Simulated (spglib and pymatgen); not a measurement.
Sm₃S₄: one structure

```yaml
crystal:
  lattice:
    - [-4.23492, 4.23492, 4.23492]
    - [4.23492, -4.23492, 4.23492]
    - [4.23492, 4.23492, -4.23492]
  atoms:
    - { symbol: Sm, position: [0.87500, 0.25000, 0.12500] }
    - { symbol: Sm, position: [0.75000, 0.37500, 0.62500] }
    - { symbol: Sm, position: [0.62500, 0.75000, 0.37500] }
    - { symbol: Sm, position: [0.25000, 0.12500, 0.87500] }
    - { symbol: Sm, position: [0.12500, 0.87500, 0.25000] }
    - { symbol: Sm, position: [0.37500, 0.62500, 0.75000] }
    - { symbol: S, position: [0.50000, 0.00000, 0.64646] }
    - { symbol: S, position: [0.00000, 0.14646, 0.50000] }
    - { symbol: S, position: [0.85354, 0.85354, 0.85354] }
    - { symbol: S, position: [0.14646, 0.50000, 0.00000] }
    - { symbol: S, position: [0.00000, 0.64646, 0.50000] }
    - { symbol: S, position: [0.50000, 0.00000, 0.14646] }
    - { symbol: S, position: [0.64646, 0.50000, 0.00000] }
    - { symbol: S, position: [0.35354, 0.35354, 0.35354] }
```

Problem. Write the same structure as an XYZ file.

Solution. 
```xyz
14
Lattice="-4.2349 4.2349 4.2349 4.2349 -4.2349 4.2349 4.2349 4.2349 -4.2349" Properties=species:S:1:pos:R:3 pbc="T T T"
Sm    -2.1175     3.1762     4.2349
Sm     1.0587     4.2349     2.1175
Sm     2.1175     1.0587     4.2349
Sm     3.1762     4.2349    -2.1175
Sm     4.2349    -2.1175     3.1762
Sm     4.2349     2.1175     1.0587
S      4.8552     0.6202     3.6147
S      2.7377     1.4972    -1.4972
S      3.6147     3.6147     3.6147
S      1.4972    -1.4972     2.7377
S      4.8552    -0.6202     0.6202
S      2.7377    -1.4972     5.7321
S     -0.6202     0.6202     4.8552
S      1.4972     1.4972     1.4972
```

Coordinates from mp-2038 of the Materials Project (computed, not measured). By spglib and pymatgen, symprec 0.01 Å.
